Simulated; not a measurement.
Input and output of a self-consistent single point for ZnCr3 (P6_3/mmc, 8 atoms in the cell) (unnamed code)

Method of the run: PBE (plane waves, PAW; the unnamed code).

This input was run:

Input for the unnamed code:
```yaml
crystal:
  lattice:
    - [5.32367700, 0.00000000, 0.00000000]
    - [-2.66183900, 4.61044000, 0.00000000]
    - [0.00000000, 0.00000000, 4.27000100]
  atoms:
    - { symbol: Cr, position: [0.83920000, 0.67840000, 0.25000000], spin: 3.0 }
    - { symbol: Cr, position: [0.16080000, 0.83920000, 0.75000000], spin: 3.0 }
    - { symbol: Cr, position: [0.32160000, 0.16080000, 0.25000000], spin: 3.0 }
    - { symbol: Cr, position: [0.16080000, 0.32160000, 0.75000000], spin: 3.0 }
    - { symbol: Cr, position: [0.83920000, 0.16080000, 0.25000000], spin: 3.0 }
    - { symbol: Cr, position: [0.67840000, 0.83920000, 0.75000000], spin: 3.0 }
    - { symbol: Zn, position: [0.33333300, 0.66666700, 0.25000000] }
    - { symbol: Zn, position: [0.66666700, 0.33333300, 0.75000000] }
basis:
  ecutwfc: 420.0
kpoints:
  mp_grid: { grid: [5, 5, 6] }
hamiltonian:
  xc: pbe
  pseudopotentials: { kind: paw }
magnetization:
  spin_polarized: true
scf:
  occupations: { method: fermi_dirac, width: 0.05 }
output:
  forces: true
  eigenvalues: true
  stress: true
```

Log, with long lists cut:

```
WARN the atoms were moved onto the symmetric positions of the space group found under crystal.symmetry.tolerance 1.0e-5 (fractional …
WARN dft: RAYON_NUM_THREADS=1 ignored (pool sized by the plan → 1); use --threads N
Pseudopotentials: kind: paw
Pseudopotential: Cr, paw, valence charge 14
Pseudopotential: Zn, paw, valence charge 12
Crystal: 8 atoms, lattice volume = 104.805 Å³
Basis set: ecut = 420 eV, 2025 PW (Γ), exchange–correlation on 72×72×60 points (8 copies of the dense FFT grid, shifted against one another)
Bands: 76, of which v1, the nominal top of the filled ones, is band 54 counted from 1 (53 counted from 0)
Symmetry: 24 space group operations
Space group: P63/mmc (ITA 194), of the structure as read, at distance tolerance 4.7e-5 Å
Magnetic group: BNS 194.263 (UNI 1493), of the structure as read, at distance tolerance 4.7e-5 Å
k-points: 20 of 150
Initial density: superposition of atomic densities (chi_scale 0.1, normalization cell)
Starting moments: Σ|m| = 18 μB on 6 of 8 sites
Initial wavefunctions: pseudopotential atomic-orbital guess
Eigensolver: davidson
Functional: x = pbe(κ = 0.804, μ = 0.2195149727645171), c = pbe(β = 0.06672455060314922)
SCF iter   1: F=—  HF=-26918.077020 eV  |F-HF|=—  |Δ(HF+E_count)|=         —  Δρ=2.63e-1 (↑2.63e-1 ↓1.15e-1)  dr2=3.33e1  dr2_m=3.07e1  M=1.665 μB ∫|m|=1.839 μB  β_m=0.30  ethr=3.10e-3  ⟨swp⟩=5.4  Hψ=9435  notcnv=0  defer=21
Mixer restart at iter 1: flushing history
all-band conjugate gradients solve this SCF's bands
preconditioner: auto → Kerker (q_TF=auto, 2.742 Å⁻¹)
spin=Collinear: Kerker preconditioning applied to the charge; magnetization (m = ρ↑ − ρ↓) channel mixes plain (no charge-response kernel on spin).
SCF iter   2: F=—  HF=-26907.383069 eV  |F-HF|=—  |Δ(HF+E_count)|=    1.07e1  Δρ=1.66e-1 (↑1.66e-1 ↓9.38e-2)  dr2=9.94e0  dr2_m=1.51e1  M=1.600 μB ∫|m|=1.699 μB  β_m=0.56  ethr=3.10e-3  ⟨swp⟩=3.0  Hψ=6345  notcnv=0  defer=316
   [... lines left out ...]
SCF iter   9: F=—  HF=-26902.134122 eV  |F-HF|=—  |Δ(HF+E_count)|=   1.31e-5  Δρ=2.47e-5 (↑2.47e-5 ↓2.20e-5)  dr2=5.13e-7  dr2_m=3.61e-7  M=-0.000 μB ∫|m|=0.001 μB  β_m=0.97  ethr=1.08e-8  ⟨swp⟩=2.1  Hψ=4058  notcnv=0  defer=210
SCF iter  10: F=—  HF=-26902.134122 eV  |F-HF|=—  |Δ(HF+E_count)|=   9.90e-8  Δρ=4.81e-6 (↑4.81e-6 ↓3.23e-6)  dr2=2.77e-8  dr2_m=9.20e-9  M=-0.000 μB ∫|m|=0.000 μB  β_m=0.94  ethr=4.75e-10  ⟨swp⟩=2.0  Hψ=4005  notcnv=0  defer=210
SCF iter  11: F=—  HF=-26902.134122 eV  |F-HF|=—  |Δ(HF+E_count)|=   7.76e-9  Δρ=1.86e-6 (↑1.21e-6 ↓1.86e-6)  dr2=6.64e-9  dr2_m=2.33e-10  M=-0.000 μB ∫|m|=0.000 μB  β_m=0.94  ethr=2.56e-11  ⟨swp⟩=2.0  Hψ=4958  notcnv=0  defer=210
SCF iter  12: F=-26902.134122 eV  HF=-26902.134122 eV  |F-HF|=3.12e-9  |Δ(HF+E_count)|=  4.18e-10  Δρ=1.21e-6 (↑1.21e-6 ↓9.82e-7)  dr2=3.28e-9  dr2_m=2.30e-11  M=-0.000 μB ∫|m|=0.000 μB  ethr=6.15e-12  ⟨swp⟩=6.5  Hψ=10555  notcnv=0
SCF 1 converged in 12 iterations: F = -26902.134122 eV  dr2 = 3.28e-9
WARN: the starting moments were not kept: the SCF closed with an absolute magnetisation of 1.7e-5 μB, where they sum to 18 μB in size (6 sites) …
SCF converged after 12 iterations
Magnetization: -0.0000 μB (54.0000 up, 54.0000 down)
Absolute magnetization: 0.0000 μB (∫|ρ↑−ρ↓|, with the PAW one-centre terms)
Spin contamination: 0.0000 ħ² per cell (⟨S²⟩ above its minimum at these occupations)
Per-site moments (μB) at R_I (Å): [(-2.0203494197015446e-6, 1.0593585409686945), (-2.0203494198489402e-6, 1.0593585409686945), (-2.020349420284548e-6, 1.0593585409686948), (-2.020349419994174e-6, 1.0593585409686945), (-2.0203494201916176e-6, [...]
Free energy (F): -26902.134122 eV
Harris-Foulkes:  -26902.134122 eV  (|F-HF|=3.12e-9)
Internal energy: -26902.068113 eV  (E = F + TS)
E sigma→0 (E₀):  -26902.101118 eV
Entropy (-TS):   -0.066009 eV (-8.251 meV/atom)
Fermi energy:    15.591364 eV
--- Per-component energies (eV) ---
  E_band       = -935.110698
  E_kinetic    = 2311.521606
  E_local      = -10691.183232  (includes V_loc(G=0)·N_el)
  E_nonlocal   = 1685.410161
  E_hartree    = 4568.051772
  E_xc         = -1112.561775
  E_vxc        = -1172.845146  (∫ρ·V_xc dr)
  E_paw        = -10810.103942  (= ΣΔE_a)
  E_vpaw       = -2204.111272  (= ΣTr[D̂ρ^β])
  E_aug_tail   = 0.001316  (compensation charges beyond the density's cutoff)
  E_ewald      = -12853.204019
  E_smearing   = -0.066009  (= −TS)
  E_closure    = -0.000000  (closes the sum)
  Σ components = -26902.134122   (vs F -26902.134122, Δ=0.00e0)
   [... lines left out ...]
--- Stress (GPa, compression-positive) ---
      -14.197441      -0.000000       0.000000
       -0.000000     -14.197441       0.000000
        0.000000       0.000000     -11.875087
  P = ⅓ Tr σ = -13.4233 GPa (-134.233 kbar)
  The stress holds the Pulay correction. Without it, at fixed plane waves, as pw.x and ABINIT print it: P = -13.5013 GPa
--- Band table (eV; the first three rows and the last of 40) ---
  k-point 0 ↑: bands = ["-55.9264", "-55.8422", "-55.8422", "-55.8294", "-55.7950", "-55.7950", "-27.4774", "-27.4311", "-27.3724", "-27.3724", "-27.3603", "-27.3266", "-27.3266", "-27.2513", "-27.2513", "-27.2248", "-27.0652", "-27.0126", [...]
  k-point 1 ↑: bands = ["-55.9200", "-55.8391", "-55.8391", "-55.8359", "-55.7981", "-55.7981", "-27.4744", "-27.4354", "-27.4041", "-27.4041", "-27.3476", "-27.3476", "-27.3312", "-27.2143", "-27.1994", "-27.1994", "-27.0760", "-27.0164", [...]
  k-point 2 ↑: bands = ["-55.9023", "-55.8538", "-55.8304", "-55.8304", "-55.8068", "-55.8068", "-27.4662", "-27.4444", "-27.4333", "-27.4333", "-27.3921", "-27.3921", "-27.2543", "-27.1853", "-27.1157", "-27.1157", "-27.1055", "-27.0436", [...]
  k-point 19 ↓: bands = ["-55.8615", "-55.8615", "-55.8353", "-55.8353", "-55.8186", "-55.8186", "-27.4187", "-27.4187", "-27.3824", "-27.3824", "-27.3521", "-27.3521", "-27.2003", "-27.2003", "-27.1394", "-27.1394", "-27.1055", "-27.1055", [...]
```

The run converged in 12 iterations.

The starting cell was generated: these elements placed on a structure prototype, without a prior relaxation; it need not be a known phase or ordering of this composition. Its lattice was rescaled by a random factor within 2.5 % of one. The starting moments vanished: the run ended non-magnetic, which need not be the lowest state. The program warned that a starting moment was not kept. With a pressure of about -13 GPa the cell is away from its equilibrium volume at this level. Forces in this geometry exceed 1 eV/Å. The unnamed code's pressure includes its estimate of the finite-basis (Pulay) stress.

Cost on one core of a shared machine: roughly 50 s.
